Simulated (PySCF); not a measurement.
Gas-phase reaction: 2 PO2 + PH3 + 2 O → 3 HPO2

Energies from PySCF (xtb for GFN2), thermal terms from the rigid-rotor harmonic-oscillator model, ideal gas at 1 bar. † marks an energy on the PBE0/def2-TZVP geometry and frequencies; other levels use their own. CCSD(T) freezes the core. Open shells (unrestricted): PO2 (multiplicity 2), O (multiplicity 3, electronic degeneracy 9); the rest are closed-shell singlets. GFN2 has no spin-polarisation term. Spin-orbit splitting is ignored; it lowers the true energy and changes the entropy of O. B3LYP is the form with VWN-RPA correlation. HPO2: computed as isolated molecules; such fragments, hydroxides, amides, oligomers or adducts are transient or little studied in the gas. CCSD(T) isn't extrapolated to the basis-set limit; its ΔH°(298 K) is -1154.0 kJ in def2-SVP and -1253.7 kJ in def2-TZVPP. The harmonic model lacks anharmonicity and excited electronic states, which grow with temperature; levels with a mode under 35 cm⁻¹ are left out. Internal rotation in HPO2 is treated as a harmonic vibration of one conformer, which makes the entropy rough.

ΔH° and ΔS° at 298 K: B3LYP/def2-TZVP† -1247 kJ, -258 J/K; CCSD(T)/def2-TZVPP† -1254 kJ, -258 J/K; GFN2-xTB -2090 kJ, -256 J/K; M06-2X/def2-TZVP† -1323 kJ, -258 J/K.

### Question
With the heat capacities included, give log10 K (1 bar) at 1200, 1400, 1800, 2000, 2500 K from B3LYP/def2-TZVP†, CCSD(T)/def2-TZVPP†, GFN2-xTB, M06-2X/def2-TZVP†.

### Answer
```tsv
T (K)	B3LYP/def2-TZVP†	CCSD(T)/def2-TZVPP†	GFN2-xTB	M06-2X/def2-TZVP†
1200	40.7	41.0	77.5	44.0
1400	32.9	33.2	64.5	35.8
1800	22.6	22.8	47.2	24.8
2000	18.9	19.1	41.2	20.9
2500	12.4	12.6	30.3	14.0
```
